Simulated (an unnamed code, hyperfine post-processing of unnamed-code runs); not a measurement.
# CrCdF6: isotropic lines and sites in a paramagnetic 19F spectrum

Calculated values: DFT, PBEsol+U, plane-wave PAW, default files (PAW set soft_2), collinear spin, scalar-relativistic (unnamed code), contact and point-dipole shifts scaled to 320 K with Θ = 0 K (a pure Curie law); spin-only moments, above the ordering temperature.

```xyz
16
Lattice="-2.5700 4.4514 0.0000 -10.2800 0.0000 0.0000 -2.5700 1.4838 4.6917" Properties=species:S:1:pos:R:3 pbc="T T T"
Cd   -5.1400    2.9676    2.3458
Cd  -10.2800    2.9676    2.3458
Cr    0.0000    0.0000    0.0000
Cr   -5.1400    0.0000    0.0000
F    -4.4150    1.2985    1.0667
F    -9.5550    1.2985    1.0667
F    -6.9480    3.1743    1.0668
F   -12.0880    3.1743    1.0668
F    -4.0571    4.4300    1.0669
F    -9.1971    4.4300    1.0669
F    -5.8650    4.6367    3.6250
F   -11.0050    4.6367    3.6250
F    -3.3320    2.7609    3.6249
F    -8.4720    2.7609    3.6249
F    -6.2229    1.5052    3.6247
F   -11.3629    1.5052    3.6247
```

19F MAS at 9.4 T (376.7 MHz), 60 kHz, 320 K; contact and dipolar shift alone, no orbital or quadrupolar part; lines under 1.5 % of the strongest are left out. NMR lines, with heights relative to the strongest:

```tsv
position (ppm)	intensity
-1006.7	4.4
-847.4	17
-688.1	59
-528.9	100
-369.6	71
-210.3	50
-51.1	16
108.2	31
267.5	40
426.7	25
586.0	22
745.3	33
904.5	13
1063.8	26
1223.1	26
1382.3	24
1541.6	16
1700.9	8.3
1860.1	3.5
```

**Question.** Which lines are isotropic ones rather than spinning sidebands, and which F atoms give them?

Sidebands are spaced by 159 ppm (the spinning rate over the resonance of 376.7 MHz). An isotropic line need not be the tallest: it is the area-weighted centre of its own family of sidebands, and the one that stays put when the rate is changed. Isotropic shifts: 108 ppm for atom 5 and the 11 atoms equivalent to it (bonded to 1 Cr at 1.83 Å), reduced anisotropy 1650 ppm.

Wall times in the study that this comes from, which may hold more runs than are used here (unnamed code, CrCdF6, 16 atoms), all on 4 threads of Arm Neoverse V1, shared host:

| run | level | k-mesh | cutoff | runs | wall time |
| --- | --- | --- | --- | --- | --- |
| relaxation of atoms and fields at the nuclei | PBEsol+U, spin-polarised | 5×3×5 | 420 eV | 1 | 1.8 min |
| SCF and fields at the nuclei | PBEsol+U, spin-polarised | 6×3×5 | 420 eV | 2 | 41 to 71 s each |
| SCF and fields at the nuclei | r2SCAN, spin-polarised | 6×3×5 | 500 eV | 1 | 1.8 min |
| SCF and fields at the nuclei | r2SCAN+U, spin-polarised | 6×3×5 | 500 eV | 1 | 2.5 min |
| SCF and fields at the nuclei (altered settings) | PBEsol+U, spin-polarised | 1×1×1 | 420 eV | 1 | 5 s |

[Logs are printed without paths, hosts, clocks, repeated set-up lines and the standing remarks that a program may print on its own settings, such as how far it seeks lower states.]

[Hosts, paths, dates, database ids (printed as entryN), source tags and the programs' standing remarks are cut or masked in the printed files.]
